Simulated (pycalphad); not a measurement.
All values are pycalphad results on the COST 507 light-alloy database (1999) (1 atm), not direct measurements. The database dates from 1999; later assessments differ in places, in temperatures and in the compounds included. Phase fractions are per mole of atoms.

**Question.** Give the equilibrium state of W-39.75Al (wt.%) at 1050 K.

**Answer.** AL5W, fraction 0.540, with 42.3 Al wt.%; AL4W, fraction 0.460, with 37.0 Al wt.%.

**Question.** Give the equilibrium state of W-39.75Al (wt.%) at 1150 K.

**Answer.** 
```
T = 1150.00 K, P = 101325 Pa, N = 1 mol of atoms
G = -60929 J/mol, H = 15184 J/mol, S = 66.18 J/(mol K)  (SER reference)
chemical potentials (J/mol): W -91700, Al -54083
phase             fraction       x(W)      x(Al)
AL4W                0.9089     0.2000     0.8000
LIQUID              0.0911     0.0025     0.9975
```

Database names, with the compositions (at.%) that they take in these runs: AL4W: Al 80 W 20; AL5W: Al 83 W 17.
